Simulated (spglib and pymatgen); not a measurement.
# Er2TeO2: one structure

```
CELL_PARAMETERS angstrom
     -1.93698     1.93698     6.15540
      1.93698    -1.93698     6.15540
      1.93698     1.93698    -6.15540
ATOMIC_POSITIONS crystal
  Er 0.66361 0.66361 0.00000
  Er 0.33639 0.33639 0.00000
  Te 0.00000 0.00000 0.00000
  O  0.25000 0.75000 0.50000
  O  0.75000 0.25000 0.50000
```

**Question.** Reduce this cell to its standard setting and name the space group.

**Answer.** Tetragonal, point group 4/mmm, Pearson symbol tI10; the primitive cell holds 5 atoms. Sites, in one of the equivalent choices of origin:

Space group I4/mmm (No. 139); a = b = 3.874 Å, c = 12.311 Å, α = β = γ = 90.00°

```json
[
 {"atom": "Er", "site": "4e", "symmetry": "4mm", "x": "0.0000", "y": "0.0000", "z": "0.3364"},
 {"atom": "Te", "site": "2a", "symmetry": "4/mmm", "x": "0.0000", "y": "0.0000", "z": "0.0000"},
 {"atom": "O", "site": "4d", "symmetry": "-4m2", "x": "0.0000", "y": "0.5000", "z": "0.2500"}
]
```

Structure: Materials Project mp-1178355, relaxed with DFT. By spglib and pymatgen, symprec 0.01 Å.
